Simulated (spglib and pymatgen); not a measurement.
```
CELL_PARAMETERS angstrom
      6.78842    -2.72789     0.00000
      6.78842     2.72789     0.00000
      0.00000     0.00000     5.46325
ATOMIC_POSITIONS crystal
  Sr 0.64496 0.64496 0.00000
  Sr 0.35504 0.35504 0.00000
  Sr 0.85504 0.85504 0.50000
  Sr 0.14496 0.14496 0.50000
  Cu 0.00000 0.00000 0.00000
  Cu 0.50000 0.50000 0.50000
  H  0.99993 0.50007 0.25000
  H  0.00007 0.49993 0.75000
  H  0.50007 0.99993 0.75000
  H  0.49993 0.00007 0.25000
  H  0.88374 0.88374 0.00000
  H  0.11626 0.11626 0.00000
  H  0.61626 0.61626 0.50000
  H  0.38374 0.38374 0.50000
  H  0.23768 0.76232 0.23796
  H  0.76232 0.23768 0.76204
  H  0.26232 0.73768 0.73796
  H  0.73768 0.26232 0.26204
```

### Question
Convert this structure to an XYZ file.

### Answer

```xyz
18
Lattice="6.7884 -2.7279 0.0000 6.7884 2.7279 0.0000 0.0000 0.0000 5.4633" Properties=species:S:1:pos:R:3 pbc="T T T"
Sr     8.7565     0.0000     0.0000
Sr     4.8203     0.0000     0.0000
Sr    11.6087     0.0000     2.7316
Sr     1.9681     0.0000     2.7316
Cu     0.0000     0.0000     0.0000
Cu     6.7884     0.0000     2.7316
H     10.1826    -1.3636     1.3658
H      3.3942     1.3636     4.0974
H     10.1826     1.3636     4.0974
H      3.3942    -1.3636     1.3658
H     11.9984     0.0000     0.0000
H      1.5784     0.0000     0.0000
H      8.3669     0.0000     2.7316
H      5.2100     0.0000     2.7316
H      6.7884     1.4312     1.3000
H      6.7884    -1.4312     4.1632
H      6.7884     1.2967     4.0317
H      6.7884    -1.2967     1.4316
```

The structure is the DFT-relaxed one (GGA, GGA+U or r2SCAN) of Materials Project entry mp-1147709. Analysis: spglib and pymatgen, 0.01 Å.
